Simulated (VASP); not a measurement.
# TiSeO with TPSS + D4: from relaxation to properties, part 2 of 5

Wanted: the relaxed cell of TiSeO and its properties. The cell is invented: it takes the structure of a Materials Project entry for TiSeS (space group 156 there), with some of its atoms replaced by other elements, volume scaled by an estimate. It may not be a known or stable phase. Left out of this account: 3 further runs (self-consistent run: a volume scan without its fit; self-consistent run: a spoilt try).

VASP 6.6.1, plane waves and PAW; the level of theory is named at each step.

Still holding for the runs below: This run has no spin polarisation, although Ti can carry a moment.

So far, gap on the k-mesh (eV): step 2 (rough relaxation of the start cell) 0.0678. The relaxed cell has a = 3.224, c = 5.201 Å (conventional setting).

## (3) Relaxing cell and atoms (TPSS + D4)

Level of this step: TPSS with D4, no spin polarisation; plane waves and PAW (Se, Ti_sv, O); invented cell (VASP).

Properties are meant for the cell that this level of theory prefers, so cell and atoms are relaxed first (ISIF = 3) until forces and stress are small; EDIFFG sets the threshold.

Input file INCAR:

```
SYSTEM = TiSeO
PREC = Accurate
ENCUT = 520
EDIFF = 1E-06
NELM = 100
ISMEAR = 0
SIGMA = 0.05
LREAL = .FALSE.
ALGO = Normal
METAGGA = TPSS
IVDW = 13
LASPH = .TRUE.
NBANDS = 18
LORBIT = 11
LWAVE = .FALSE.
LCHARG = .FALSE.
IBRION = 2
NSW = 60
ISIF = 3
EDIFFG = -0.01
```

Input file POSCAR:

```
TiSeO
1.0
    3.2235086117      0.0000000000      0.0000000000
   -1.6117543059      2.7916404075      0.0000000000
    0.0000000000      0.0000000000      5.2013375643
Se Ti O
1 1 1
Direct
    0.0000000000      0.0000000000      0.2688313821
    0.6666666700      0.3333333300      0.9316499831
    0.3333333300      0.6666666700      0.7995196248
```

Input file KPOINTS:

```
Automatic mesh
0
Gamma
8 8 5
0 0 0
```

The projector-augmented-wave data sets are Se, Ti_sv and O (PBE family, release 64).

The run is started by

```console
> mpirun -np 1 vasp_std
```

The log of the run:

```text
[banner, memory and clock lines left out]
running    1 mpi-ranks, on    1 nodes
 distrk:  each k-point on    1 cores,    1 groups
 distr:  one band on    1 cores,    1 groups

 POSCAR found type information on POSCAR SeTiO
 POSCAR found :  3 types and       3 ions
 [... a notice as in an earlier step ...]

 LDA part: xc-table for (None), standard interpolation
 POSCAR, INCAR and KPOINTS ok, starting setup
 FFT: planning ... GRIDC
 FFT: planning ... GRID_SOFT
 FFT: planning ... GRID
 WAVECAR not read
 entering main loop
       N       E                     dE             d eps       ncg     rms          rms(c)
DAV:   1     0.223715467485E+03    0.22372E+03   -0.12615E+04  1440   0.148E+03
DAV:   2    -0.137614638011E+02   -0.23748E+03   -0.23138E+03  1506   0.425E+02
DAV:   3    -0.466870706036E+02   -0.32926E+02   -0.32165E+02  2606   0.141E+02
DAV:   4    -0.488705247185E+02   -0.21835E+01   -0.21641E+01  1864   0.342E+01
DAV:   5    -0.490152246214E+02   -0.14470E+00   -0.14450E+00  2190   0.764E+00    0.151E+01
DAV:   6    -0.425971690580E+02    0.64181E+01   -0.87008E+01  1458   0.951E+01    0.136E+01
DAV:   7    -0.406096625850E+02    0.19875E+01   -0.65116E+00  1718   0.256E+01    0.855E+00
DAV:   8    -0.397790419626E+02    0.83062E+00   -0.35258E+00  1544   0.131E+01    0.432E+00
DAV:   9    -0.397083143136E+02    0.70728E-01   -0.19413E+00  1824   0.917E+00    0.231E+00
DAV:  10    -0.397391744347E+02   -0.30860E-01   -0.18642E-01  1898   0.354E+00    0.207E+00
DAV:  11    -0.397596117526E+02   -0.20437E-01   -0.72201E-02  1692   0.179E+00    0.169E+00
DAV:  12    -0.397255722306E+02    0.34040E-01   -0.36751E-01  2012   0.477E+00    0.747E-01
DAV:  13    -0.397261882370E+02   -0.61601E-03   -0.20560E-02  1576   0.112E+00    0.706E-01
DAV:  14    -0.397248348405E+02    0.13534E-02   -0.16758E-03  2048   0.294E-01    0.669E-01
DAV:  15    -0.397252068520E+02   -0.37201E-03   -0.28501E-03  2064   0.362E-01    0.841E-01
DAV:  16    -0.397297768627E+02   -0.45700E-02   -0.92482E-02  2092   0.199E+00    0.860E-01
DAV:  17    -0.397251160185E+02    0.46608E-02   -0.69386E-03  1784   0.765E-01    0.654E-01
DAV:  18    -0.397229943788E+02    0.21216E-02   -0.11027E-03  1828   0.341E-01    0.423E-01
DAV:  19    -0.397229049548E+02    0.89424E-04   -0.93101E-04  2036   0.172E-01    0.296E-01
DAV:  20    -0.397230635398E+02   -0.15859E-03   -0.44834E-03  1930   0.374E-01    0.176E-02
DAV:  21    -0.397233897356E+02   -0.32620E-03   -0.58151E-04  1988   0.182E-01    0.119E-02
DAV:  22    -0.397234366044E+02   -0.46869E-04   -0.24086E-04  2136   0.808E-02    0.351E-02
DAV:  23    -0.397234228237E+02    0.13781E-04   -0.72974E-05  2046   0.774E-02    0.225E-02
DAV:  24    -0.397234245093E+02   -0.16856E-05   -0.17735E-05  2032   0.297E-02    0.328E-02
DAV:  25    -0.397234189016E+02    0.56077E-05   -0.10355E-05  1868   0.262E-02    0.126E-02
DAV:  26    -0.397234210207E+02   -0.21190E-05   -0.76414E-06  1858   0.162E-02    0.280E-03
DAV:  27    -0.397234223620E+02   -0.13413E-05   -0.30631E-06  1386   0.959E-03    0.189E-03
DAV:  28    -0.397234223543E+02    0.76702E-08   -0.45559E-07   758   0.450E-03
   1 F= -.40822580E+02 E0= -.40822429E+02  d E =-.408226E+02
 curvature:   0.00 expect dE= 0.000E+00 dE for cont linesearch  0.000E+00
 trial: gam= 0.00000 g(F)=  0.662E-03 g(S)=  0.410E-03 ort = 0.000E+00 (trialstep = 0.100E+01)
 search vector abs. value=  0.107E-02
 bond charge predicted
       N       E                     dE             d eps       ncg     rms          rms(c)
DAV:   1    -0.397219813365E+02    0.14410E-02   -0.19293E-01  1792   0.746E+00    0.508E-01
DAV:   2    -0.397213343003E+02    0.64704E-03   -0.42331E-02  1520   0.177E+00    0.254E-01
DAV:   3    -0.397200400273E+02    0.12943E-02   -0.16487E-02  1836   0.819E-01    0.158E-01
DAV:   4    -0.397198685605E+02    0.17147E-03   -0.26147E-03  1718   0.471E-01    0.523E-02
DAV:   5    -0.397199775565E+02   -0.10900E-03   -0.50374E-04  1890   0.135E-01    0.530E-02
DAV:   6    -0.397199947239E+02   -0.17167E-04   -0.68671E-05  2298   0.522E-02    0.521E-02
DAV:   7    -0.397200144525E+02   -0.19729E-04   -0.20676E-05  1534   0.449E-02    0.196E-02
DAV:   8    -0.397200524332E+02   -0.37981E-04   -0.77774E-05  2052   0.693E-02    0.403E-02
DAV:   9    -0.397200432435E+02    0.91896E-05   -0.10177E-05  1934   0.208E-02    0.405E-02
DAV:  10    -0.397200417363E+02    0.15072E-05   -0.17302E-06  1280   0.793E-03    0.419E-02
DAV:  11    -0.397200350967E+02    0.66396E-05   -0.92501E-07   782   0.983E-03    0.369E-02
DAV:  12    -0.397200352422E+02   -0.14545E-06   -0.17302E-04  2004   0.831E-02    0.320E-02
DAV:  13    -0.397200386426E+02   -0.34004E-05   -0.26390E-05  2220   0.303E-02    0.360E-02
DAV:  14    -0.397200344555E+02    0.41871E-05   -0.18811E-06  1218   0.112E-02    0.321E-02
DAV:  15    -0.397200321222E+02    0.23333E-05   -0.21591E-06  1236   0.124E-02    0.228E-02
DAV:  16    -0.397200351307E+02   -0.30085E-05   -0.25999E-05  1908   0.309E-02    0.117E-03
DAV:  17    -0.397200351970E+02   -0.66263E-07   -0.21239E-06  1236   0.128E-02
   2 F= -.40823043E+02 E0= -.40822921E+02  d E =-.462310E-03
[...]
3 F= -.40823057E+02 E0= -.40822933E+02  d E =-.476997E-03
[...]
4 F= -.40823213E+02 E0= -.40823085E+02  d E =-.156158E-03
[...]
5 F= -.40823235E+02 E0= -.40823109E+02  d E =-.178190E-03
[...]
6 F= -.40823256E+02 E0= -.40823105E+02  d E =-.202547E-04
 trial-energy change:   -0.000020  1 .order   -0.000024   -0.000073    0.000025
 step:   0.6419(harm=  0.6908)  dis= 0.00072  next Energy=   -40.823260 (dE=-0.241E-04)
 bond charge predicted
       N       E                     dE             d eps       ncg     rms          rms(c)
DAV:   1    -0.397219728328E+02   -0.74704E-04   -0.57193E-04  1818   0.445E-01    0.139E-02
DAV:   2    -0.397219772788E+02   -0.44459E-05   -0.72955E-05  1472   0.716E-02    0.115E-02
DAV:   3    -0.397219766504E+02    0.62838E-06   -0.10668E-05  1794   0.254E-02    0.613E-03
DAV:   4    -0.397219760301E+02    0.62024E-06   -0.25371E-06   886   0.128E-02
   7 F= -.40823261E+02 E0= -.40823117E+02  d E =-.251149E-04
 curvature:  -0.34 expect dE=-0.296E-06 dE for cont linesearch -0.417E-07
 trial: gam=-0.02338 g(F)=  0.587E-06 g(S)=  0.294E-06 ort = 0.317E-05 (trialstep = 0.867E+00)
 search vector abs. value=  0.777E-06
 reached required accuracy - stopping structural energy minimisation
```

The job ended after 8.4 min (1 MPI rank of AMD EPYC 9R14 (Zen 4), shared host; peak memory 0.17 GiB).

Parts of OUTCAR (step 3):

```text
  LATTYP: Found a hexagonal cell.
 ALAT       =     3.2235086117
 C/A-ratio  =     1.6135640356

The static configuration has the point symmetry C_3v.

 Found     40 irreducible k-points:

   k-points           NKPTS =     40   k-points in BZ     NKDIM =     40   number of bands    NBANDS=     18

   dimension x,y,z NGX =    24 NGY =   24 NGZ =   40
   dimension x,y,z NGXF=    48 NGYF=   48 NGZF=   80

   ENCUT  =  520.0 eV  38.22 Ry    6.18 a.u.   5.99  5.99  9.67*2*pi/ulx,y,z

   NELECT =      24.0000    total number of electrons

 E-fermi :   6.5053

 k-point     1 :       0.0000    0.0000    0.0000
  band No.  band energies     occupation
    ...
      8       0.1362      2.00000
      9       0.1362      2.00000
     10       4.2387      2.00000
     11       6.4627      1.77226
     12       6.4627      1.77226
     13       7.0344      0.00000
     14       7.0344      0.00000
     15       7.4584      0.00000
     16       9.9750      0.00000
     17      10.1498      0.00000
    ...

 k-point     2 :       0.1250   -0.0000    0.0000
  band No.  band energies     occupation
    ...
      8       0.1259      2.00000
      9       0.2451      2.00000
     10       4.2188      2.00000
     11       5.3090      2.00000
     12       5.9049      2.00000
     13       6.7929      0.00000
     14       7.4372      0.00000
     15       7.9211      0.00000
     16       9.6245      0.00000
     17       9.9816      0.00000
    ...

  DFT-D4 for vdW energy calculation

  Edisp (eV):   -1.10128

  Total      -0.00241    -0.00241    -0.00259     0.00000     0.00000     0.00000
  in kB      -0.08259    -0.08259    -0.08888     0.00000     0.00000     0.00000
  external pressure =       -0.08 kB  Pullay stress =        0.00 kB

  energy-cutoff  :      520.00
  volume of cell :       46.68
      direct lattice vectors                 reciprocal lattice vectors
     3.217242630  0.000000000 -0.000000000     0.310825174  0.179454994 -0.000000000
    -1.608621315  2.786213907  0.000000000    -0.000000000  0.358909988 -0.000000000
     0.000000000  0.000000000  5.207474302     0.000000000 -0.000000000  0.192031673

 POSITION                                       TOTAL-FORCE (eV/Angst)
 -----------------------------------------------------------------------------------
      0.00000      0.00000      1.40095         0.000000      0.000000      0.002494
      1.60862      0.92874      4.85678         0.000000     -0.000000     -0.000057
     -0.00000      1.85748      4.15722        -0.000000     -0.000000     -0.002437
 -----------------------------------------------------------------------------------
    total drift:                               -0.000010      0.000007     -0.000622

  FREE ENERGIE OF THE ION-ELECTRON SYSTEM (eV)
  ---------------------------------------------------
  free  energy   TOTEN  =       -40.8232605996 eV

  energy  without entropy=      -40.8229739107  energy(sigma->0) =      -40.82311726

 total charge
# of ion       s       p       d       tot
------------------------------------------
    1        1.475   2.368   0.043   3.886
    2        2.177   6.199   1.846  10.222
    3        1.558   3.449   0.000   5.007
--------------------------------------------------
tot          5.210  12.016   1.889  19.115

[... 2 parts as in an earlier step ...]

[... 7 further parts left out ...]
```

Relaxation path:

| step | energy less that of the first step (eV) | largest force (eV/Å) | pressure (GPa) | volume (Å³) |
| --- | --- | --- | --- | --- |
| 1 | 0.0000 | 0.0916 | -0.28 | 46.81 |
| 2 | -0.0005 | 0.0590 | 0.25 | 46.62 |
| 3 | -0.0005 | 0.0534 | 0.25 | 46.64 |
| 4 | -0.0006 | 0.0356 | -0.10 | 46.70 |
| 5 | -0.0007 | 0.0247 | -0.01 | 46.68 |
| 6 | -0.0007 | 0.0103 | -0.02 | 46.68 |
| 7 | -0.0007 | 0.0025 | -0.01 | 46.68 |

| conventional cell, symmetrised | before | after | change |
| --- | --- | --- | --- |
| a (Å) | 3.224 | 3.217 | -0.2 % |
| b (Å) | 3.224 | 3.217 | -0.2 % |
| c (Å) | 5.201 | 5.207 | +0.1 % |
| volume (Å³/atom) | 15.60 | 15.56 | -0.3 % |

Final coordinates:

```
Se Ti O
1.0
     3.21724    0.00000    0.00000
    -1.60862    2.78621    0.00000
     0.00000    0.00000    5.20747
Se Ti O
1 1 1
Direct
  0.00000 0.00000 0.26903
  0.66667 0.33333 0.93266
  0.33333 0.66667 0.79832
```

This step gave:

- irreducible k-points: 40
- free energy (TOTEN): -40.82 eV
- energy at zero smearing: -40.82 eV
- Fermi energy: 6.505 eV
- pressure: -0.008469 GPa
- conduction bottom at k: 0.25, 0.25, 0.4
- SCF cycles over all ionic steps: 74
- gap on the k-mesh: 0.1208 eV
- least direct gap on the k-mesh: 0.5717 eV

It ends with a largest force of 0.002 eV/Å and a pressure of -0.01 GPa.

[end of part 2 of 5]

[Lines on the potential files, build, host, timing and source positions are cut from VASP's logs without a mark.]

[Logs are printed without paths, hosts, clocks, repeated set-up lines and the standing remarks that a program may print on its own settings, such as how far it seeks lower states.]

[Hosts, paths, dates, database ids (printed as entryN), source tags and the programs' standing remarks are cut or masked in the printed files.]

[A measured line is paired with the nearest computed mode of its activity, which favours agreement.]

[In band tables of VASP the shares of atoms and orbitals are scaled to a sum of 1 inside the atoms' spheres.]
